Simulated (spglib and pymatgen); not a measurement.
Space group P6₃/mcm (No. 193); a = b = 9.5415 Å, c = 6.3728 Å, α = β = 90.00°, γ = 120.00°

```json
[
 {"atom": "Ce", "site": "6g", "symmetry": "m2m", "x": "0.3841", "y": "0.3841", "z": "0.2500"},
 {"atom": "Zr", "site": "2b", "symmetry": "-3.m", "x": "0.0000", "y": "0.0000", "z": "0.0000"},
 {"atom": "Sb", "site": "6g", "symmetry": "m2m", "x": "0.2616", "y": "0.2616", "z": "0.7500"},
 {"atom": "Sb", "site": "4d", "symmetry": "3.2", "x": "0.3333", "y": "0.6667", "z": "0.0000"}
]
```

### Question
Compute the powder pattern for Cu Kα radiation (λ = 1.54184 Å).

### Answer
Simulated powder pattern, Cu Kα, λ = 1.54184 Å (kinematic, ideal powder, no thermal factors, no anomalous dispersion; the 30 strongest lines at most, above 1 %, up to 2θ = 90°):

| 2θ (°) | d (Å) | I/Imax (%) | hkl |
|---|---|---|---|
| 28.00 | 3.186 | 12 | (0002) |
| 28.58 | 3.123 | 6.9 | (2 1 -3 0) |
| 31.91 | 2.805 | 77 | (2 1 -3 1) |
| 32.51 | 2.754 | 82 | (3 0 -3 0) |
| 33.83 | 2.650 | 100 | (1 1 -2 2) |
| 40.37 | 2.234 | 4.1 | (2 2 -4 1) |
| 41.89 | 2.157 | 18 | (3 1 -4 1) |
| 47.62 | 1.910 | 27 | (2 2 -4 2) |
| 50.21 | 1.817 | 12 | (3 2 -5 1) |
| 50.62 | 1.803 | 5.8 | (4 1 -5 0) |
| 52.07 | 1.756 | 19 | (2 1 -3 3) |
| 52.81 | 1.733 | 4.0 | (4 0 -4 2) |
| 55.61 | 1.653 | 4.0 | (5 0 -5 0) |
| 57.88 | 1.593 | 9.8 | (0004) |
| 58.00 | 1.590 | 3.6 | (3 3 -6 0) |
| 58.84 | 1.569 | 14 | (4 1 -5 2) |
| 59.16 | 1.562 | 4.2 | (4 2 -6 0) |
| 59.32 | 1.558 | 6.3 | (3 1 -4 3) |
| 61.10 | 1.517 | 11 | (4 2 -6 1) |
| 63.40 | 1.467 | 7.1 | (5 0 -5 2) |
| 64.46 | 1.445 | 10 | (5 1 -6 1) |
| 66.06 | 1.414 | 5.4 | (3 2 -5 3) |
| 66.70 | 1.402 | 3.9 | (4 2 -6 2) |
| 67.97 | 1.379 | 19 | (3 0 -3 4) |
| 73.03 | 1.296 | 3.6 | (5 2 -7 1) |
| 75.57 | 1.258 | 5.8 | (4 2 -6 3) |
| 78.23 | 1.222 | 4.9 | (5 2 -7 2) |
| 78.64 | 1.217 | 5.9 | (5 1 -6 3) |
| 81.58 | 1.180 | 5.1 | (2 1 -3 5) |
| 88.28 | 1.107 | 7.1 | (5 3 -8 2)+(7 0 -7 2) |

The structure is the DFT-relaxed one (GGA, GGA+U or r2SCAN) of Materials Project entry mp-1213800. Analysis: spglib and pymatgen, 0.01 Å.
